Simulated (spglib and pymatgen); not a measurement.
Space group C2/c (No. 15); a = 14.214 Å, b = 5.282 Å, c = 14.840 Å, α = 90.00°, β = 118.07°, γ = 90.00°

```json
[
 {"atom": "Ta", "site": "8f", "symmetry": "1", "x": "0.1608", "y": "0.1593", "z": "0.0460"},
 {"atom": "Ta", "site": "8f", "symmetry": "1", "x": "0.0631", "y": "0.6624", "z": "0.0944"},
 {"atom": "Ta", "site": "8f", "symmetry": "1", "x": "0.0365", "y": "0.1472", "z": "0.1743"},
 {"atom": "Ta", "site": "8f", "symmetry": "1", "x": "0.2111", "y": "0.1472", "z": "0.3968"},
 {"atom": "Ta", "site": "8f", "symmetry": "1", "x": "0.3939", "y": "0.1804", "z": "0.1827"},
 {"atom": "Ta", "site": "8f", "symmetry": "1", "x": "0.2478", "y": "0.4069", "z": "0.2518"},
 {"atom": "S", "site": "8f", "symmetry": "1", "x": "0.1088", "y": "0.4137", "z": "0.4564"}
]
```

Task: Decompose the zone-centre vibrations into irreducible representations and say which are IR or Raman active.

Result: Point group 2/m, 28 atoms in the primitive cell, 84 modes. Γ = 21Ag + 21Bg + 21Au + 21Bu. Acoustic: Au + 2Bu. IR active: 20Au + 19Bu. Raman active: 21Ag + 21Bg. Silent: none. (Labels as in phonopy's character tables, standard setting.)

Structure: Materials Project mp-27467, relaxed with DFT. (spglib and pymatgen; tolerance 0.01 Å.)
